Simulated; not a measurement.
Input and output of a self-consistent single point for CaPbF6 (Fm-3m, 8 atoms in the cell) (unnamed code).

Method of the run: HSE06, default PAW files made with PBE (plane waves; the unnamed code).

```
CaPbF6
1.0
    0.00000     4.31871     4.31871
    4.31871     0.00000     4.31871
    4.31871     4.31871     0.00000
Ca Pb F
1 1 6
Cartesian
  4.31871   4.31871   4.31871
  0.00000   0.00000   0.00000
  4.31871   4.31871   6.56548
  4.31871   4.31871   2.07195
  6.56548   4.31871   4.31871
  2.07195   4.31871   4.31871
  4.31871   6.56548   4.31871
  4.31871   2.07195   4.31871
```

Reference input (self-consistent single point, DFT, HSE06, plane waves, default PAW files made with PBE): basis.ecutwfc = 420 eV; kpoints.mp_grid.grid = 4 4 4; hamiltonian.xc = hse06; hamiltonian.pseudopotentials = {kind: paw} (the program's default PAW files); scf.occupations.method = gaussian; scf.occupations.width = 0.01 eV. This run's input differs from it in these lines:

Input for the unnamed code:
```diff
@@ -16,3 +16,3 @@
 basis:
-  ecutwfc: 420.0 eV
+  ecutwfc: 250.0 eV
 kpoints:
```

Output (repeated stretches shortened):

```
   [... inner SCF lines left out ...]
SCF 1 stopped early in 5 iterations: F = -18560.437324 eV  dr2 = 6.58e-5
Functional: x = pbe(κ = 0.804, μ = 0.2195149727645171) + 0.25 (exact − pbe) at short range (hse, ω = 0.20786987370883472 Å⁻¹), c = pbe(β = 0.06672455060314922); HSE06 as pw.x's `hse` composes it (authors' and Libxc's form: `xc: wpbeh`)
Exchange kernel: α = 0.2500, screened, ω = 0.2079 Å⁻¹, Wigner–Seitz truncation, v(0) = 1046.7031 eV·Å³, q-mesh 4×4×4, nearest image of the exchange supercell L = 24.43 Å, pair-density grid 24×24×24, without the augmentation charges, whose exchange [...]
   [... lines left out ...]
hybrid outer 2: dexx = +8.197e-7 eV, tail = 2.92e-8 eV, Δε = 4.38e-3 eV (about 1.07e-4 eV left of the loop's levels), ΔF = 1.52e-2 eV/Å (tail 1.74e-3)
Exchange kernel: α = 0.2500, screened, ω = 0.2079 Å⁻¹, Wigner–Seitz truncation, v(0) = 1046.7031 eV·Å³, q-mesh 4×4×4, nearest image of the exchange supercell L = 24.43 Å, pair-density grid 24×24×24, without the augmentation charges, whose exchange [...]
SCF 4 converged in 2 iterations: F = -18564.795764 eV  dr2 = 3.94e-10
hybrid outer 3: dexx = +6.228e-10 eV, tail = 1.27e-9 eV, Δε = 5.68e-5 eV (about 1.52e-5 eV left of the loop's levels), ΔF = 1.88e-4 eV/Å (tail 1.51e-4)
hybrid SCF converged: 3 outer / 11 inner (+5 warm-up), last move |dexx| = 6.23e-10 eV, tail = 1.27e-9 eV
Stability not checked (fock_operator)
Free energy (F): -18564.795764 eV
Frozen-core exchange: fock
Internal energy: -18564.795764 eV  (E = F + TS)
E sigma→0 (E₀):  -18564.795764 eV
Fermi energy:    -0.155070 eV
--- Forces (eV/Å), atoms counted from 1 ---
  atom   1  Ca     0.00000000     0.00000000     0.00000000
  atom   2  Pb     0.00000000    -0.00000000     0.00000000
  atom   3  F      0.00000000    -0.00000000     0.86284486
  atom   4  F      0.00000000     0.00000000    -0.86284486
   [... lines left out ...]
  atom   8  F      0.00000000    -0.86284486     0.00000000
--- Stress (GPa, compression-positive) ---
       -2.597247       0.000000      -0.000000
        0.000000      -2.597247       0.000000
        0.000000       0.000000      -2.597247
  P = ⅓ Tr σ = -2.5972 GPa (-25.972 kbar)
  The stress holds the Pulay correction. Without it, at fixed plane waves, as pw.x and ABINIT print it: P = -83.4552 GPa
```

The run converged, with 16 iterations in all over 4 SCF loops. Against the reference run the free energy rises by 2.08 eV/atom, the pressure goes from -0.75 to -2.60 GPa, the largest force goes from 0.316 to 0.863 eV/Å and the gap on the mesh goes from 5.910 to 5.700 eV.

The starting cell comes from a database of computed structures (which also holds hypothetical and non-ambient phases and stackings), without a prior relaxation at this level. Its lattice was rescaled by a random factor within 2.5 % of one. Spin-orbit coupling is off. The unnamed code's pressure includes its estimate of the finite-basis (Pulay) stress. Without the estimate this run gives -83.46 GPa. The cutoff lies below the one recommended for these files.

Cost on one core of a shared machine: roughly 60 s.
